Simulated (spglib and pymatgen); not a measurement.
Simulated powder pattern, Cu Kα, λ = 1.54184 Å (kinematic, ideal powder, no thermal factors, no anomalous dispersion; the 14 strongest lines at most, above 1 %, up to 2θ = 90°):

| 2θ (°) | I/Imax (%) |
|---|---|
| 19.34 | 34 |
| 21.65 | 68 |
| 38.31 | 38 |
| 39.60 | 83 |
| 40.52 | 100 |
| 41.75 | 47 |
| 43.26 | 19 |
| 45.57 | 54 |
| 48.88 | 18 |
| 58.64 | 13 |
| 73.93 | 19 |
| 74.77 | 16 |
| 82.85 | 25 |
| 83.67 | 13 |

Task: Which structure gives this pattern?
A) WSe2, P-6m2 (No. 187), a = b = 3.3179 Å, c = 16.6581 Å, α = β = 90.00°, γ = 120.00°
B) Ge2W, Pnma (No. 62), a = 6.3780 Å, b = 3.4686 Å, c = 8.5431 Å, α = β = γ = 90.00°
C) TiW, Cmmm (No. 65), a = 3.1875 Å, b = 4.5093 Å, c = 4.4681 Å, α = β = γ = 90.00°
D) Ga5W2, P4/mbm (No. 127), a = b = 9.1800 Å, c = 2.7346 Å, α = β = γ = 90.00°

Result: D, Ga5W2, P4/mbm (No. 127), a = b = 9.1800 Å, c = 2.7346 Å, α = β = γ = 90.00°

Other candidates: TiW, DFT-relaxed, Materials Project mp-1216621; WSe2, DFT-relaxed, Materials Project mp-1023936; Ge2W, DFT-relaxed, Materials Project mp-1101810.

Structure: Materials Project mp-1103522, relaxed with DFT. Analysis: spglib and pymatgen, 0.01 Å.
